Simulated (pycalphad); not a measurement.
## Effect of Cr content in Cu-Cr

Computed with pycalphad from the COST 507 light-alloy database (1999), at 1 atm. These are 1990s assessments: newer ones move some temperatures and phases. Amounts are mole fractions of atoms.

| alloy | liquidus (°C) | first solid | solidus (°C) | phases at 527 °C |
|---|---|---|---|---|
| Cu-2.154Cr (wt.%) | 1147 | bcc | 1075 | fcc 0.97, bcc 0.03 |
| Cu-4.337Cr (wt.%) | 1285 | bcc | 1075 | fcc 0.95, bcc 0.05 |
| Cu-6.541Cr (wt.%) | 1360 | bcc | 1075 | fcc 0.92, bcc 0.08 |
| Cu-8.759Cr (wt.%) | 1407 | bcc | 1075 | fcc 0.90, bcc 0.10 |
